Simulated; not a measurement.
Unnamed-code run on GaN (F-43m, 2 atoms in the cell): self-consistent single point.

Computed with PBE0 (plane waves, PAW; the unnamed code).

```xyz
2
Lattice="0.0000 2.2535 2.2535 2.2535 0.0000 2.2535 2.2535 2.2535 0.0000" Properties=species:S:1:pos:R:3 pbc="T T T"
Ga     0.0000     0.0000     0.0000
N      3.3802     3.3802     3.3802
```

Reference input (self-consistent single point, DFT, PBE0, plane waves, default PAW files): basis.ecutwfc = 30.9 Ry; kpoints.mp_grid.grid = 9 9 9; hamiltonian.xc = pbe0; hamiltonian.pseudopotentials = {kind: paw}, with the files named one by one; scf.occupations.method = gaussian; scf.occupations.width = 0.0037 Ry. This run's input differs from it in these lines:

Input for the unnamed code:
```diff
@@ -10,3 +10,3 @@
 basis:
-  ecutwfc: 30.9 Ry
+  ecutwfc: 18.4 Ry
 kpoints:
```

Output (repeated stretches shortened):

```
   [... inner SCF lines left out ...]
SCF 1 stopped early in 4 iterations: F = -4165.618595 eV  dr2 = 1.10e-4
Functional: x = 0.75 pbe(κ = 0.804, μ = 0.2195149727645171) + 0.25 exact, c = pbe(β = 0.06672455060314922)
Exchange kernel: α = 0.2500, full range, Wigner–Seitz truncation, v(0) = 22635.9613 eV·Å³, q-mesh 9×9×9, nearest image of the exchange supercell L = 28.68 Å, …
SCF 2 stopped early in 6 iterations: F = -4166.287929 eV  dr2 = 1.58e-6
hybrid outer 1: dexx = +1.052e-2 eV, tail = 6.61e-5 eV
Exchange kernel: α = 0.2500, full range, Wigner–Seitz truncation, v(0) = 22635.9613 eV·Å³, q-mesh 9×9×9, nearest image of the exchange supercell L = 28.68 Å, …
SCF 3 converged in 4 iterations: F = -4166.288255 eV  dr2 = 1.06e-9
hybrid outer 2: dexx = +9.388e-7 eV, tail = 3.68e-8 eV, Δε = 5.46e-3 eV (about 1.87e-4 eV left of the loop's levels)
hybrid SCF converged: 2 outer / 10 inner (+4 warm-up), last move |dexx| = 9.39e-7 eV, tail = 3.68e-8 eV
Stability not checked (fock_operator)
Free energy (F): -4166.288255 eV
Frozen-core exchange: fock
Internal energy: -4166.288255 eV  (E = F + TS)
E sigma→0 (E₀):  -4166.288255 eV
Fermi energy:    10.309334 eV
--- Forces (eV/Å), atoms counted from 1 ---
  atom   1  Ga    -0.00000000     0.00000000     0.00000000
  atom   2  N      0.00000000    -0.00000000    -0.00000000
--- Stress (GPa, compression-positive) ---
       10.149559      -0.000000      -0.000000
       -0.000000      10.149559       0.000000
       -0.000000       0.000000      10.149559
  P = ⅓ Tr σ = 10.1496 GPa (101.496 kbar)
  The stress holds the Pulay correction. Without it, at fixed plane waves, as pw.x and ABINIT print it: P = -89.2923 GPa
```

The run converged, with 14 iterations in all over 3 SCF loops. Against the reference run the free energy goes up by 1.10 eV/atom, the pressure goes from -1.38 to 10.15 GPa and the gap on the mesh goes from 3.629 to 3.138 eV.

The starting cell comes from a database of computed structures (which also holds hypothetical and non-ambient phases and stackings), without a prior relaxation at this level. The unnamed code's pressure includes its estimate of the finite-basis (Pulay) stress. Without the estimate this run gives -89.29 GPa. The cutoff lies below the one recommended for these files.

Cost on one core of a shared machine: roughly 30 s.
